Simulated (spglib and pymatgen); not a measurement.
Space group P6₃cm (No. 185); a = b = 5.4569 Å, c = 10.6741 Å, α = β = 90.00°, γ = 120.00°

```
atom  site  symmetry       x       y       z
----  ----  --------  ------  ------  ------
Li      6c       ..m  0.3111  0.3111  0.7678
Li      6c       ..m  0.3892  0.3892  0.1278
Li      4b       3..  0.3333  0.6667  0.4057
Co      2a       3.m  0.0000  0.0000  0.4957
O       6c       ..m  0.3131  0.3131  0.9490
O       4b       3..  0.3333  0.6667  0.2166
O       2a       3.m  0.0000  0.0000  0.1679
```

Do the factor-group analysis of the Γ-point phonons.

Point group 6mm, 30 atoms in the primitive cell, 90 modes. Γ = 10A1 + 5A2 + 5B1 + 10B2 + 15E1 + 15E2. Acoustic: A1 + E1. IR active: 9A1 + 14E1. Raman active: 9A1 + 14E1 + 15E2. Silent: 5A2 + 5B1 + 10B2. (Labels as in phonopy's character tables, standard setting.)

Coordinates from mp-27920 of the Materials Project (computed, not measured). (spglib and pymatgen; tolerance 0.01 Å.)
